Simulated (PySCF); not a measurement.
Gas-phase reaction: AlH₂Cl + H₂ ⇌ AlH₃ + HCl

Energies from PySCF (xtb for GFN2), thermal terms from the rigid-rotor harmonic-oscillator model, ideal gas at 1 bar. † marks an energy on the PBE0/def2-TZVP geometry and frequencies; other levels use their own. CCSD(T) freezes the core. 6-31G* has spherical d functions here. All species are closed-shell singlets. AlH₂Cl, AlH₃: computed as isolated molecules; such fragments, hydroxides, amides, oligomers or adducts are transient or little studied in the gas. CCSD(T) isn't extrapolated to the basis-set limit.

```
level                ΔH°(298 K), kJ
-------------------  --------------
CCSD(T)/def2-TZVPP†             [?]
GFN2-xTB                        [?]
HF/6-31G*                       153
PBE/def2-TZVP†                  151
PBE0/def2-TZVP                  [?]
r2SCAN/def2-TZVP†               162
LDA/def2-TZVP†                  150
ωB97M-V/def2-TZVP†              [?]
```

Question: Fill in the missing entries.

Answer: 
- CCSD(T)/def2-TZVPP†, ΔH°(298 K), kJ: 149
- GFN2-xTB, ΔH°(298 K), kJ: 141
- PBE0/def2-TZVP, ΔH°(298 K), kJ: 151
- ωB97M-V/def2-TZVP†, ΔH°(298 K), kJ: 154
